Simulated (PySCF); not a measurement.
Gas-phase reaction: SbH₃ + 3 CH₃C(CH₃)₂CH₃ ⇌ Sb(CH₃)₃ + 3 C₄H₁₀ (n-butane)

Energies from PySCF (xtb for GFN2), thermal terms from the rigid-rotor harmonic-oscillator model, ideal gas at 1 bar. S°(298 K) at PBE0/def2-TZVP differs from the NASA 1993 table for C₄H₁₀ (n-butane) (-9 J/mol/K); whether the harmonic model or the table's entry is off was not settled. † marks an energy on the PBE0/def2-TZVP geometry and frequencies; other levels use their own. MP2 and CCSD(T) freeze the core. All species are closed-shell singlets. Sb: scalar-relativistic def2 core potential, no spin-orbit coupling. MP2 isn't extrapolated to the basis-set limit; its ΔH°(298 K) is 60.5 kJ in def2-SVP and 11.8 kJ in def2-TZVPP. CCSD(T) isn't extrapolated to the basis-set limit. The harmonic model lacks anharmonicity and excited electronic states, which grow with temperature; levels with a mode under 35 cm⁻¹ are left out. Internal rotation in CH₃C(CH₃)₂CH₃, C₄H₁₀ (n-butane) is treated as a harmonic vibration of one conformer, which makes the entropy rough. Soft modes under 120 cm⁻¹ make the harmonic entropy rough for Sb(CH₃)₃.

ΔH° and ΔS° at 298 K: CCSD(T)/def2-SVP† 65 kJ, 110 J/K; GFN2-xTB 90 kJ, 106 J/K; M06-2X/def2-TZVP† -3 kJ, 110 J/K; MP2/def2-SVP† 61 kJ, 110 J/K; MP2/def2-TZVPP† 12 kJ, 110 J/K.

### Question
With the heat capacities included, give log10 K (1 bar) at 500, 1200, 1600, 1800, 2500 K from CCSD(T)/def2-SVP†, GFN2-xTB, M06-2X/def2-TZVP†, MP2/def2-SVP†, MP2/def2-TZVPP†.

### Answer
```
T (K)  CCSD(T)/def2-SVP†  GFN2-xTB  M06-2X/def2-TZVP†  MP2/def2-SVP†  MP2/def2-TZVPP†
-----  -----------------  --------  -----------------  -------------  ---------------
500                 -1.1      -3.8                6.1           -0.6              4.5
1200                 2.7       1.4                5.7            2.9              5.0
1600                 3.3       2.3                5.6            3.5              5.1
1800                 3.5       2.5                5.5            3.6              5.1
2500                 3.9       3.1                5.4            4.0              5.1
```
